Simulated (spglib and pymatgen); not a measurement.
```cif
data_F24K12Ti4
_chemical_formula_sum 'K12 Ti4 F24'
_space_group_name_H-M_alt 'Fm-3m'
_space_group_IT_number 225
_space_group_name_Hall '-F 4 2 3'
_cell_length_a 9.00354
_cell_length_b 9.00354
_cell_length_c 9.00354
_cell_angle_alpha 90.000
_cell_angle_beta 90.000
_cell_angle_gamma 90.000
loop_
_atom_site_label
_atom_site_type_symbol
_atom_site_symmetry_multiplicity
_atom_site_Wyckoff_symbol
_atom_site_fract_x
_atom_site_fract_y
_atom_site_fract_z
_atom_site_occupancy
K1 K 8 c 0.25000 0.25000 0.25000 1
K2 K 4 b 0.50000 0.50000 0.50000 1
Ti1 Ti 4 a 0.00000 0.00000 0.00000 1
F1 F 24 e 0.00000 0.00000 0.22075 1
```

Do the factor-group analysis of the Γ-point phonons.

Point group m-3m, 10 atoms in the primitive cell, 30 modes. Γ = A1g + Eg + T1g + 2T2g + 5T1u + T2u. Acoustic: T1u. IR active: 4T1u. Raman active: A1g + Eg + 2T2g. Silent: T1g + T2u. (Labels as in phonopy's character tables, standard setting.)

Coordinates from mp-1111692 of the Materials Project (computed, not measured). (spglib and pymatgen; tolerance 0.01 Å.)
